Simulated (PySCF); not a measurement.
Gas-phase reaction: 2 C2H3 (vinyl) + 3 CH3SiH → 2 H3SiCCH + (CH3)3SiH

Energies from PySCF (xtb for GFN2), thermal terms from the rigid-rotor harmonic-oscillator model, ideal gas at 1 bar. † marks an energy on the PBE0/def2-TZVP geometry and frequencies; other levels use their own. 6-31G* has spherical d functions here. Open shells (unrestricted): C2H3 (vinyl) (multiplicity 2); the rest are closed-shell singlets. GFN2 has no spin-polarisation term. B3LYP is the form with VWN-RPA correlation. CH3SiH: computed as isolated molecules; such fragments, hydroxides, amides, oligomers or adducts are transient or little studied in the gas. The harmonic model lacks anharmonicity and excited electronic states, which grow with temperature; levels with a mode under 35 cm⁻¹ are left out. Internal rotation in CH3SiH, (CH3)3SiH is treated as a harmonic vibration of one conformer, which makes the entropy rough.

```tsv
level	ΔE electronic, kJ	ΔH°(298 K), kJ	ΔS°(298 K), J/K	ΔG°(800 K), kJ
B3LYP/6-31G*	-829	-819	-378	-521
BLYP/def2-TZVP†	-823	-812	-383	-510
GFN2-xTB	-907	-900	-355	-624
M06-2X/def2-TZVP†	-889	-878	-383	-576
PBE/def2-SVP	-844	-832	-388	-526
PBE0/def2-SVP†	-852	-841	-383	-539
PBE0/def2-TZVP	-869	-858	-383	-556
LDA/def2-TZVP†	-940	-929	-383	-627
ωB97M-V/def2-TZVP†	-891	-880	-383	-578
```
ΔH° is lowest at LDA/def2-TZVP† and highest at BLYP/def2-TZVP†. No reference value is set beside these.
